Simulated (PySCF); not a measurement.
Gas-phase reaction: 3 SiCl3NH2 + i-Si4H10 ⇌ 3 H3SiNH2 + 4 SiCl2 + HCl

Energies from PySCF, thermal terms from the rigid-rotor harmonic-oscillator model, ideal gas at 1 bar. † marks an energy on the PBE0/def2-TZVP geometry and frequencies; other levels use their own. 6-31G* has spherical d functions here. All species are closed-shell singlets. B3LYP is the form with VWN-RPA correlation. SiCl3NH2, H3SiNH2: computed as isolated molecules; such fragments, hydroxides, amides, oligomers or adducts are transient or little studied in the gas. The harmonic model lacks anharmonicity and excited electronic states, which grow with temperature; levels with a mode under 35 cm⁻¹ are left out. Internal rotation in SiCl3NH2, i-Si4H10, H3SiNH2 is treated as a harmonic vibration of one conformer, which makes the entropy rough.

| level | ΔE electronic, kJ | ΔH°(298 K), kJ | ΔS°(298 K), J/K | ΔG°(600 K), kJ |
|---|---|---|---|---|
| B3LYP/6-31G* | 674 | 654 | 620 | 288 |
| B3LYP/def2-TZVP† | 652 | 633 | 619 | 268 |
| HF/6-31G* | 730 | 710 | 630 | 337 |
| HF/def2-TZVP† | 719 | 699 | 619 | 334 |
| M06-2X/def2-TZVP† | 743 | 724 | 619 | 359 |
| PBE0/def2-SVP† | 810 | 791 | 619 | 426 |
| PBE0/def2-TZVP | 791 | 772 | 619 | 406 |
| r2SCAN/def2-TZVP† | 834 | 814 | 619 | 449 |
| ωB97X-V/def2-TZVP† | 832 | 812 | 619 | 447 |
ΔH° is lowest at B3LYP/def2-TZVP† and highest at r2SCAN/def2-TZVP†. No reference value is set beside these.
